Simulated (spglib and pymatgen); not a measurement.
# Sr2EuCu3(PbO4)2 structure problem

An unreduced description of a crystal follows.

```
Sr2EuCu3(PbO4)2
1.0
    3.84361     0.00000     0.00000
    0.00000     3.84361   -16.12272
    0.00000     3.84361     0.00000
Cu Eu O Pb Sr
3 1 8 2 2
Direct
  0.21133   0.20127   0.25442
  0.71133   0.59237   0.36332
  0.71133   0.81017   0.14552
  0.21133   0.70127   0.75442
  0.71133   0.60377   0.85192
  0.21133   0.08597   0.36972
  0.21133   0.79877   0.15692
  0.71133   0.44837   0.50732
  0.71133   0.95417   0.00152
  0.71133   0.79877   0.65692
  0.21133   0.31657   0.13912
  0.21133   0.60377   0.35192
  0.71133   0.08937   0.86632
  0.71133   0.31317   0.64252
  0.21133   0.92347   0.53222
  0.21133   0.47907   0.97662
```

What is the symmetry of this crystal? Give space group, standard cell and sites.

Tetragonal, point group 4/mmm, Pearson symbol tP16; the primitive cell holds 16 atoms. Sites, in one of the equivalent choices of origin:

Space group P4/mmm (No. 123); a = 3.8436 Å, b = 3.8436 Å, c = 16.1227 Å, α = 90.00°, β = 90.00°, γ = 90.00°

```
atom  site  symmetry       x       y       z
----  ----  --------  ------  ------  ------
Sr      2g       4mm  0.0000  0.0000  0.2222
Eu      1a     4/mmm  0.0000  0.0000  0.0000
Cu      1b     4/mmm  0.0000  0.0000  0.5000
Cu      2h       4mm  0.5000  0.5000  0.1089
Pb      2h       4mm  0.5000  0.5000  0.3881
O       4i      2mm.  0.0000  0.5000  0.0975
O       2g       4mm  0.0000  0.0000  0.3847
O       2h       4mm  0.5000  0.5000  0.2529
```

Structure: Materials Project mp-20041, relaxed with DFT. Analysis: spglib and pymatgen, 0.01 Å.
